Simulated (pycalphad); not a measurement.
An equivalent pycalphad script:

```python
from pycalphad import Database, equilibrium, calculate, variables as v
import numpy as np
db = Database('COST507.tdb')
comps = ['ZN', 'AL', 'VA']
phases = ['FCC_A1', 'HCP_ZN', 'LIQUID']
eq = equilibrium(db, comps, phases, {v.X('AL'): 0.021, v.T: np.arange(850, 299, -20), v.P: 101325, v.N: 1}, output=['HM', 'SM'])
```

All values are pycalphad results on the COST 507 light-alloy database (1999) (1 atm), not direct measurements. The data set is of 1999 and partly superseded. Phase fractions are per mole of atoms. Kinetics are ignored, which matters at the lower temperatures.

Results at three of the temperatures:

```
T = 570.00 K, P = 101325 Pa, N = 1 mol of atoms
G = -26211 J/mol, H = 7718 J/mol, S = 59.52 J/(mol K)  (SER reference)
chemical potentials (J/mol): Zn -26358, Al -19323
phase             fraction      x(Zn)      x(Al)
HCP_ZN              0.9931     0.9815     0.0185
FCC_A1              0.0069     0.6152     0.3848
```

```
T = 530.00 K, P = 101325 Pa, N = 1 mol of atoms
G = -23875 J/mol, H = 6459 J/mol, S = 57.23 J/(mol K)  (SER reference)
chemical potentials (J/mol): Zn -24018, Al -17195
phase             fraction      x(Zn)      x(Al)
HCP_ZN              0.9908     0.9871     0.0129
FCC_A1              0.0092     0.1090     0.8910
```

```
T = 470.00 K, P = 101325 Pa, N = 1 mol of atoms
G = -20548 J/mol, H = 4655 J/mol, S = 53.62 J/(mol K)  (SER reference)
chemical potentials (J/mol): Zn -20677, Al -14542
phase             fraction      x(Zn)      x(Al)
HCP_ZN              0.9841     0.9939     0.0061
FCC_A1              0.0159     0.0568     0.9432
```

Changes of the phase set, refined by bisection:

```
T (K)     phases above     phases below
-----  ---------------  ---------------
685.0           LIQUID  HCP_ZN + LIQUID
667.1  HCP_ZN + LIQUID           HCP_ZN
588.7           HCP_ZN  FCC_A1 + HCP_ZN
```

FCC_A1 is fcc; HCP_ZN is hcp (Zn).
